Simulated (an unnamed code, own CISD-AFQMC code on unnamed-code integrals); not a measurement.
H2Al, SMILES `[AlH2-]` (excited triplet) (charge -1, multiplicity 3). This triplet is an excited state, 0.59 eV above the relaxed singlet at the level composite: frozen-core CCSD(T) with HF/aug-cc-pV5Z and the correlation energy extrapolated as X^-3 from aug-cc-pVQZ and aug-cc-pV5Z, plus CCSDT(Q) minus CCSD(T) in aug-cc-pVTZ // B3LYP-D3(BJ)/def2-TZVPD (unnamed code).

Z-matrix (Å, degrees):
```
Al
H 1 1.6262
H 1 1.6265 2 117.73
```
Charge -1, spin multiplicity 3.

Frozen-core energies in aug-cc-pVTZ from the unnamed code at a geometry from B3LYP-D3(BJ)/def2-TZVPD; the HF reference has <S^2> = 2.00 and the T1 diagnostic is 0.023.

```
level                                                                             energy (Ha)  difference from CCSDT(Q) (mHa)
--------------------------------------------------------------------------------  -----------  ------------------------------
HF                                                                                 -243.03860                          105.61
MP2                                                                                -243.11972                           24.50
CCSD                                                                               -243.14038                            3.83
CCSD(T)                                                                            -243.14330                            0.92
CCSDT                                                                              -243.14413                            0.09
phaseless AFQMC, CISD trial (own CISD-AFQMC code on the unnamed code integrals; ±0.08 mHa)   -243.14400                            0.21
CCSDT(Q)                                                                           -243.14422                            0.00
```
